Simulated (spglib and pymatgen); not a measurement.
Nd3Si2ClO8: monoclinic, a = 14.1173 Å, b = 6.3948 Å, c = 8.7468 Å, α = 90.00°, β = 98.36°, γ = 90.00°.

Give the spacings of the planes (1 -2 3) and (3 2 -1) and the angle between them.

d(1 -2 3) = 2.084 Å, d(3 2 -1) = 2.581 Å, angle between normals 127.4°; both lie in the zone [-2 5 4].

Give the spacings of the planes (-2 2 1) and (213) and the angle between them.

d(-2 2 1) = 2.808 Å, d(213) = 2.360 Å, angle between normals 65.1°; both lie in the zone [5 8 -6].

Give the spacings of the planes (0 3 -1) and (1 3 -2) and the angle between them.

d(0 3 -1) = 2.070 Å, d(1 3 -2) = 1.911 Å, angle between normals 13.7°; both lie in the zone [-3 -1 -3].

The structure is the DFT-relaxed one (GGA, GGA+U or r2SCAN) of Materials Project entry mp-560830. (spglib and pymatgen; tolerance 0.01 Å.)
